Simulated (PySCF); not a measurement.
Gas-phase reaction: 4 CH₂CF₂ + 4 CH₄ = 4 CH₃CHF₂ + C₄H₈ (cyclic)

Method: PySCF energies (xtb for GFN2) plus ideal-gas RRHO corrections (1 bar). † marks an energy on the PBE0/def2-TZVP geometry and frequencies; other levels use their own. 6-31G* has spherical d functions here. All species are closed-shell singlets. B3LYP is the form with VWN-RPA correlation. The harmonic model lacks anharmonicity and excited electronic states, which grow with temperature; levels with a mode under 35 cm⁻¹ are left out. Internal rotation in CH₃CHF₂ is treated as a harmonic vibration of one conformer, which makes the entropy rough.

ΔH° and ΔS° at 298 K: B3LYP/6-31G* -243 kJ, -418 J/K; BLYP/def2-TZVP† -146 kJ, -415 J/K; GFN2-xTB -365 kJ, -405 J/K.

Task: With the heat capacities included, give log10 K (1 bar) at 500, 600, 800, 1000, 1200 K from B3LYP/6-31G*, BLYP/def2-TZVP†, GFN2-xTB.

Result: 
| T (K) | B3LYP/6-31G* | BLYP/def2-TZVP† | GFN2-xTB |
|---|---|---|---|
| 500 | 3.3 | -6.6 | 16.8 |
| 600 | -1.0 | -9.2 | 10.4 |
| 800 | -6.3 | -12.5 | 2.4 |
| 1000 | -9.5 | -14.3 | -2.3 |
| 1200 | -11.5 | -15.5 | -5.4 |
